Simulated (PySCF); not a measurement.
Gas-phase reaction: 4 C₂H₄ + C₄H₂ → 3 C₄H₆ (butadiene)

Energies from PySCF, thermal terms from the rigid-rotor harmonic-oscillator model, ideal gas at 1 bar. Table values come from the NASA 1993 polynomials. After a fit of one offset per element over all species, the range-separated, M06-2X, PBE0/def2-QZVP and CCSD(T)/def2-TZVPP enthalpies, where run, lie to one side of the table for C₄H₂ (+23 kJ/mol): a fault of the table's entry, another state or a shared error of the levels is possible; this was not checked at source. † marks an energy on the PBE0/def2-TZVP geometry and frequencies; other levels use their own. CCSD(T) freezes the core. All species are closed-shell singlets. B3LYP is the form with VWN-RPA correlation. CCSD(T) isn't extrapolated to the basis-set limit; its ΔH°(298 K) is -348.9 kJ in def2-SVP and -334.4 kJ in def2-TZVPP. The harmonic model lacks anharmonicity and excited electronic states, which grow with temperature; levels with a mode under 35 cm⁻¹ are left out. Internal rotation in C₄H₆ (butadiene) is treated as a harmonic vibration of one conformer, which makes the entropy rough. The table's entry may be an old estimate for C₄H₂ (not checked at source).

```tsv
level	ΔH°(298 K), kJ	minus table	ΔG°(2500 K), kJ
table	-330.0	-	318.9
B3LYP/def2-TZVP†	-316.5	13.5	384.2
CCSD(T)/def2-SVP†	-348.9	-18.9	351.9
HF/def2-TZVP†	-303.9	26.1	396.8
M06-2X/def2-TZVP†	-339.3	-9.3	361.4
PBE/def2-SVP	-389.9	-59.9	312.3
PBE/def2-TZVP†	-355.3	-25.3	345.4
PBE0/def2-QZVP†	-374.2	-44.2	326.5
PBE0/def2-TZVP	-375.2	-45.2	325.5
r2SCAN/def2-TZVP†	-367.1	-37.1	333.6
ωB97M-V/def2-TZVP†	-345.2	-15.2	355.5
```
